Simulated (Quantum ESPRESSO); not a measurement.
```xyz
9
Lattice="6.0064 0.0000 0.0000 -3.0032 5.2017 0.0000 0.0000 0.0000 4.8076" Properties=species:S:1:pos:R:3 pbc="T T T"
Tl     3.0032     1.7339     1.5088
Tl     0.0000     3.4678     3.2988
Sn     0.0000     0.0000     0.0000
F      4.5459     0.8432     3.6855
F     -1.5427     4.3585     1.1221
F      3.0032     3.5152     3.6855
F      0.0000     1.6865     1.1221
F      1.4605     0.8432     3.6855
F      1.5427     4.3585     1.1221
```
The cell was made here from a computed Materials Project entry: F4 and its equivalents moved by 0.04 Å along (-0.72, 0.42, -0.55), space group kept. The parent is Tl2SnF6 in P-3m1; whether this form has been observed was not checked. Stability against distortions was not tested.

A lattice sum over point charges, one formal value an element (Tl +1, Sn +4, F -1), with no Sternheimer factor, costs far less than a self-consistent run. Taken along the main axis of each site's self-consistent tensor, it gives:

```json
[
 {"site": "Sn (atom 3)", "V along that axis, point charges (a.u.)": "0.004"},
 {"site": "F (atoms 4, 5, 6, 7, 8, 9)", "V along that axis, point charges (a.u.)": "0.123"}
]
```

**Question.** How do the values of the PAW reconstruction of the field gradient on a scalar-relativistic PBE ground state (a modified build of Quantum ESPRESSO, JTH datasets) compare?

**Answer.** 
```
site  Vzz, PAW (a.u.)  PAW over point charges
----  ---------------  ----------------------
Sn              0.228                      58
F               1.290                      10
```
  Cores are frozen. Against all-electron runs on small test molecules, this scheme's |Vzz| missed by −6 to +4 % (−29 % in KF) on F. Sn had no test against all-electron runs. Spin–orbit coupling is left out, a limit on Sn.
